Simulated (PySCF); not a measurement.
Gas-phase reaction: 5 BH2 + 3 NO = HBNH + B2O3 + 2 H2BNH2

Computed with PySCF and rigid-rotor harmonic-oscillator thermochemistry at 1 bar. S°(298 K) at PBE0/def2-TZVP differs from the NASA 1993 table for BH2 (+14 J/mol/K); whether the harmonic model or the table's entry is off was not settled. † marks an energy on the PBE0/def2-TZVP geometry and frequencies; other levels use their own. MP2 freezes the core. 6-31G* has spherical d functions here. Open shells (unrestricted): BH2 (multiplicity 2), NO (multiplicity 2, electronic degeneracy 4); the rest are closed-shell singlets. Spin-orbit splitting is ignored; it lowers the true energy and changes the entropy of NO. B3LYP is the form with VWN-RPA correlation. HBNH, H2BNH2: computed as isolated molecules; such fragments, hydroxides, amides, oligomers or adducts are transient or little studied in the gas. MP2 isn't extrapolated to the basis-set limit; its ΔH°(298 K) is -2865.4 kJ in def2-SVP and -2886.0 kJ in def2-TZVPP. The harmonic model lacks anharmonicity and excited electronic states, which grow with temperature; levels with a mode under 35 cm⁻¹ are left out. Soft modes under 120 cm⁻¹ make the harmonic entropy rough for B2O3.

ΔH° and ΔS° at 298 K: B3LYP/6-31G* -2728 kJ, -651 J/K; BLYP/def2-TZVP† -2726 kJ, -651 J/K; HF/def2-TZVP† -2297 kJ, -651 J/K; M06-2X/def2-TZVP† -2839 kJ, -651 J/K; MP2/def2-SVP† -2865 kJ, -651 J/K; MP2/def2-TZVPP† -2886 kJ, -651 J/K.

Question: With the heat capacities included, give log10 K (1 bar) at 600, 800, 1000, 1600, 2500 K from B3LYP/6-31G*, BLYP/def2-TZVP†, HF/def2-TZVP†, M06-2X/def2-TZVP†, MP2/def2-SVP†, MP2/def2-TZVPP†.

Answer: 
```csv
T (K),B3LYP/6-31G*,BLYP/def2-TZVP†,HF/def2-TZVP†,M06-2X/def2-TZVP†,MP2/def2-SVP†,MP2/def2-TZVPP†
600,203.2,202.9,165.6,212.8,215.1,216.9
800,143.7,143.5,115.5,150.9,152.6,153.9
1000,108.1,107.8,85.4,113.8,115.1,116.2
1600,54.8,54.6,40.6,58.3,59.2,59.8
2500,23.1,23.0,14.0,25.4,25.9,26.3
```
